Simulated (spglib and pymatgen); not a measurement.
**LiAgF₄ in C2/m**

Space group C2/m (No. 12); a = 6.657 Å, b = 6.321 Å, c = 3.473 Å, α = γ = 90.00°, β = 98.07°

```tsv
atom	site	symmetry	x	y	z
Li	2a	2/m	0.0000	0.0000	0.0000
Ag	2d	2/m	0.0000	0.5000	0.5000
F	4i	m	0.2899	0.0000	0.0557
F	4h	2	0.5000	0.3054	0.5000
```

**Question.** Do the factor-group analysis of the Γ-point phonons.

**Answer.** Point group 2/m, 6 atoms in the primitive cell, 18 modes. Γ = 3Ag + 3Bg + 4Au + 8Bu. Acoustic: Au + 2Bu. IR active: 3Au + 6Bu. Raman active: 3Ag + 3Bg. Silent: none. (Labels as in phonopy's character tables, standard setting.)

Structure: Materials Project mp-861245, relaxed with DFT. (spglib and pymatgen; tolerance 0.01 Å.)
